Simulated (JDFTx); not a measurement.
System: BeRh(100) (Pm-3m bulk; lattice of mp-11276, not re-optimised at this level), 1x1 cell of 7 atoms in 7 planes (Rh outermost, slab composition Be3Rh4), area 7.66 Å² a face, 8.2 Å between the outermost planes in a cell 24.3 Å high; k mesh 8×8×1, Fermi width 0.01 Ha, no spin polarisation. Whether this polymorph is the ambient one wasn't checked.

Profiles through the double layer of this slab, charged, in CANDLE, water, 1 M KF; PBE, GBRV ultrasoft potentials, plane waves to 20/100 Ha, a modified build of JDFTx. z is the height above the outermost atoms, φ the plane-averaged electrostatic potential energy of an electron (zero in the bulk liquid), ρ_b the bound charge of solvent and ions, s the cavity shape function (0 in the solid, 1 in the liquid).

```tsv
z (Å)	n (e/Å³)	s	φ (eV)	ρ_b (10⁻³ e/Å³)
0.98	0.1645	0.00	-2.764	-0.01
1.44	0.0400	0.00	-0.983	-0.61
1.90	0.0110	0.00	-0.189	-3.74
2.37	0.0031	0.08	-0.029	-0.27
2.83	0.0009	0.33	-0.015	0.71
3.29	0.0003	0.63	-0.011	0.25
3.75	0.0001	0.89	-0.009	0.07
4.22	0.0000	0.99	-0.008	0.02
4.68	0.0000	1.00	-0.007	0.01
5.14	0.0000	1.00	-0.006	0.00
5.61	0.0000	1.00	-0.005	0.00
6.07	0.0000	1.00	-0.004	0.00
6.53	0.0000	1.00	-0.004	0.00
6.99	0.0000	1.00	-0.003	0.00
7.46	0.0000	1.00	-0.003	0.00
7.92	0.0000	1.00	-0.002	0.00
```

Problem. Is the electrode positively or negatively charged, and roughly by how much?

Solution. Positively: σ = 2.6 μC/cm² per face. The liquid's bound charge is of the opposite sign overall, and far from the surface φ decays with the screening length (3.0 Å).
